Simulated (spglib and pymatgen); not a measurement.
Film: Sr4In2N, I4₁/amd, origin choice 1 (No. 141), a = b = 5.2500 Å, c = 30.6623 Å, α = β = γ = 90.00°.

Substrate: InP, F-43m (No. 216), a = b = c = 5.9039 Å, α = β = γ = 90.00°; face (111).

Question: How well do low-index faces of Sr4In2N match InP (111)? Give a small common cell within about 3 % in length and 1 % in angle.

Answer: One answer among several that fit: lattice matching after Zur and McGill, cells up to 250 Å², about 3 % in length and 1 % in angle, strain as put on the film; geometry alone, chemistry at the interface ignored.

```json
[
 {"film face": "(001)", "film meshes": "5", "substrate meshes": "9", "area (Å²)": "135.8", "side 1 (Å)": "7.23", "side 2 (Å)": "19.13", "angle (°)": "79.1", "strain 1 (%)": "-2.6", "strain 2 (%)": "+1.1"},
 {"film face": "(100)", "film meshes": "none", "substrate meshes": "–", "area (Å²)": "–", "side 1 (Å)": "–", "side 2 (Å)": "–", "angle (°)": "–", "strain 1 (%)": "–", "strain 2 (%)": "–"},
 {"film face": "(110)", "film meshes": "none", "substrate meshes": "–", "area (Å²)": "–", "side 1 (Å)": "–", "side 2 (Å)": "–", "angle (°)": "–", "strain 1 (%)": "–", "strain 2 (%)": "–"},
 {"film face": "(101)", "film meshes": "none", "substrate meshes": "–", "area (Å²)": "–", "side 1 (Å)": "–", "side 2 (Å)": "–", "angle (°)": "–", "strain 1 (%)": "–", "strain 2 (%)": "–"}
]
```

InP: Coordinates from mp-20351 of the Materials Project (computed, not measured).

Structure: Materials Project mp-19915, relaxed with DFT. Worked out with spglib and pymatgen to 0.01 Å.
